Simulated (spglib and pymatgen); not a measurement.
## ErAlB14: a form to analyse

Space group Imma (No. 74); a = 5.9114 Å, b = 10.4563 Å, c = 8.2297 Å, α = 90.00°, β = 90.00°, γ = 90.00°

```tsv
atom	site	symmetry	x	y	z
Er	4e	mm2	0.0000	0.2500	0.6529
Al	4c	.2/m.	0.2500	0.2500	0.2500
B	8h	m..	0.0000	0.6674	0.0338
B	8h	m..	0.0000	0.1443	0.3749
B	8h	m..	0.0000	0.0903	0.1672
B	16j	1	0.1622	0.5610	0.1624
B	16j	1	0.2477	0.0800	0.0482
```

**Question.** Compute the powder pattern for Cu Kα radiation (λ = 1.54184 Å).

**Answer.** Simulated powder pattern, Cu Kα, λ = 1.54184 Å (kinematic, ideal powder, no thermal factors, no anomalous dispersion; the 30 strongest lines at most, above 1 %, up to 2θ = 90°):

```
2θ (°)  I/Imax (%)    hkl
------  ----------  -----
13.69          100  (011)
16.96           76  (020)
18.48           26  (101)
25.18           56  (121)
27.59           13  (022)
27.76           83  (112)
27.80           27  (031)
30.24           17  (200)
33.33           61  (211)
34.30           14  (040)
34.87           36  (220)
36.10           26  (103)
37.07           55  (132)
39.24           17  (141)
40.13           58  (123)
41.54           50  (231)
44.71           11  (051)
47.60           14  (114)
50.65           21  (143)
51.39           23  (152)
52.21           19  (312)
52.51         10.0  (060)
54.93           17  (251)
56.61           11  (015)
57.34           13  (224)
57.59           11  (303)
60.50           12  (323)
68.71           11  (172)
69.40           13  (352)
70.89           11  (235)
```

Structure: Materials Project mp-1198758, relaxed with DFT. (spglib and pymatgen; tolerance 0.01 Å.)
